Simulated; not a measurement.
Species: sum formula ZrOBr, net charge 0, doublet state. The spin state was set by rule; other spins were not relaxed. 
Coordinates optimised at B3LYP-D3(BJ)/def2-TZVP:
```
Zr
O 1 1.7341
Br 1 2.5281 2 110.16
```
Charge 0, spin multiplicity 2.

Basis-set convergence of Hartree-Fock and MP2 correlation energies (hartree) with the program. Valence correlation only, unless marked. Open shells are spin-unrestricted. Spin-orbit coupling is left out. The frozen core is the preceding noble-gas configuration, with the filled d and f shells of earlier blocks. Past Kr the def2 sets carry scalar-relativistic core potentials.

```json
[
 {"basis": "def2-SVP", "functions": "77", "E(HF)": "-2693.50402", "E(corr, MP2)": "-0.41320"},
 {"basis": "def2-TZVPP", "functions": "135", "E(HF)": "…", "E(corr, MP2)": "…"}
]
```

Complete the blanks.


- def2-TZVPP, E(HF): -2693.93125
- def2-TZVPP, E(corr, MP2): -0.51624
